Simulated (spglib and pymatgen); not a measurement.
## KTl(SO₄)₂ in R32

Space group R32, hexagonal axes (No. 155); a = b = 4.9686 Å, c = 26.1749 Å, α = β = 90.00°, γ = 120.00°

| atom | site | symmetry | x | y | z |
|---|---|---|---|---|---|
| K | 3b | 32 | 0.0000 | 0.0000 | 0.5000 |
| Tl | 3a | 32 | 0.0000 | 0.0000 | 0.0000 |
| S | 6c | 3. | 0.0000 | 0.0000 | 0.2583 |
| O | 18f | 1 | 0.3762 | 0.3228 | 0.0558 |
| O | 6c | 3. | 0.0000 | 0.0000 | 0.2023 |

What layers does a cut along (001) meet, and what is the surface unit cell?

Surface mesh 4.969 Å × 4.969 Å, angle 120.0°, area 21.38 Å². The stacking repeats (up to a lateral shift) every 8.725 Å. Layers (atoms within 0.1 Å grouped), per mesh:

| layer | height (Å) | atoms | gap to next (Å) |
|---|---|---|---|
| 1 | 0.00 | O | 0.93 |
| 2 | 0.93 | K | 0.93 |
| 3 | 1.87 | O | 1.46 |
| 4 | 3.33 | S | 0.50 |
| 5 | 3.84 | O3 | 1.46 |
| 6 | 5.30 | Tl | 1.46 |
| 7 | 6.76 | O3 | 0.50 |
| 8 | 7.26 | S | 1.46 |

Coordinates from mp-1211257 of the Materials Project (computed, not measured). Analysis: spglib and pymatgen, 0.01 Å.
